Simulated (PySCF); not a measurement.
C2HF4, SMILES FC([C](F)F)F, multiplicity 2.

Coordinates come from a PBE0-D3(BJ)/def2-SVP optimisation. The isomer is the one that the SMILES or the coordinates give; other isomers of the formula were not compared. Other conformers were not sampled.

All values below come from TDA-LC-ωPBE/def2-SVPD in PySCF.

Vertical excitations. 

```
state    energy (eV)  λ (nm)      f                                                                                        main pairs
-------  -----------  ------  -----  ------------------------------------------------------------------------------------------------
root 1          6.72     185  0.003                                                                                  β HOMO→LUMO 86 %
root 2          7.28     170  0.026                                                              α HOMO→LUMO 66 %, α HOMO→LUMO+1 14 %
root 3          7.59     163  0.009                    α HOMO→LUMO+1 37 %, α HOMO→LUMO+2 17 %, α HOMO→LUMO+9 14 %, α HOMO→LUMO+4 11 %
root 4          8.28     150  0.000                                         β HOMO−4→LUMO 42 %, β HOMO−3→LUMO 41 %, β HOMO−2→LUMO 8 %
root 5          8.62     144  0.026                       α HOMO→LUMO+3 32 %, α HOMO→LUMO+2 19 %, α HOMO→LUMO 10 %, α HOMO→LUMO+6 9 %
root 6          8.85     140  0.004                                                            β HOMO−2→LUMO 58 %, β HOMO−6→LUMO 10 %
root 7          8.95     139  0.035                                                                                β HOMO−5→LUMO 75 %
root 8          9.11     136  0.013                                        α HOMO→LUMO+3 34 %, α HOMO→LUMO+2 34 %, α HOMO→LUMO+1 11 %
root 9          9.36     132  0.008                                                                                β HOMO−1→LUMO 79 %
root 10         9.81     126  0.004  α HOMO−1→LUMO 7 %, β HOMO−4→LUMO 24 %, β HOMO−3→LUMO 21 %, β HOMO→LUMO+1 18 %, β HOMO−5→LUMO 6 %
```
Unrestricted roots are not spin-pure.
